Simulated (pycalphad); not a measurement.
All values are pycalphad results on the COST 507 light-alloy database (1999) (1 atm), not direct measurements. These are 1990s assessments: newer ones move some temperatures and phases. Phase fractions are per mole of atoms.

Problem. Give the equilibrium state of Al-0.6373Mg-7.768Cu (wt.%) at 700 K.

Solution. fcc, fraction 0.920, with 0.72 Mg, 2.1 Cu wt.%; ALCU_THETA, fraction 0.080, with no Mg, 53.3 Cu wt.%.

Problem. Give the equilibrium state of Al-0.6373Mg-7.768Cu (wt.%) at 450 K.

Solution. fcc, fraction 0.891, with 0.13 Mg, 0.07 Cu wt.%; ALCU_THETA, fraction 0.084, with no Mg, 54.0 Cu wt.%; SPHASE, fraction 0.025, with 17.1 Mg, 44.8 Cu wt.%.

Database names, with the compositions (at.%) that they take in these runs: ALCU_THETA: Al 67 Cu 32; SPHASE: Al 50 Mg 25 Cu 25. An entry "none" or "no" means that the model of the phase leaves that element out.
